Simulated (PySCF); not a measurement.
Gas-phase reaction: 2 CH3SiHCl2 + c-Si3H6 = vinylsilane + 4 SiH2Cl

Energies from PySCF, thermal terms from the rigid-rotor harmonic-oscillator model, ideal gas at 1 bar. † marks an energy on the PBE0/def2-TZVP geometry and frequencies; other levels use their own. MP2 freezes the core. 6-31G* has spherical d functions here. Open shells (unrestricted): SiH2Cl (multiplicity 2); the rest are closed-shell singlets. B3LYP is the form with VWN-RPA correlation. c-Si3H6, SiH2Cl: computed as isolated molecules; such fragments, hydroxides, amides, oligomers or adducts are transient or little studied in the gas. MP2 isn't extrapolated to the basis-set limit; its ΔH°(298 K) is 693.9 kJ in def2-SVP and 725.8 kJ in def2-TZVPP. The harmonic model lacks anharmonicity and excited electronic states, which grow with temperature; levels with a mode under 35 cm⁻¹ are left out. Internal rotation in CH3SiHCl2, vinylsilane is treated as a harmonic vibration of one conformer, which makes the entropy rough.

```tsv
level	ΔE electronic, kJ	ΔH°(298 K), kJ	ΔS°(298 K), J/K	ΔG°(1400 K), kJ
B3LYP/6-31G*	691	656	371	159
BLYP/def2-TZVP†	644	610	368	119
HF/def2-TZVP†	519	485	368	-6
M06-2X/def2-TZVP†	723	689	368	198
MP2/def2-SVP†	728	694	368	203
PBE/def2-TZVP†	729	695	368	205
PBE0/def2-SVP†	755	722	368	231
PBE0/def2-TZVP	743	709	368	219
ωB97M-V/def2-TZVP†	770	736	368	246
```
ΔH° is lowest at HF/def2-TZVP† and highest at ωB97M-V/def2-TZVP†. No reference value is set beside these.
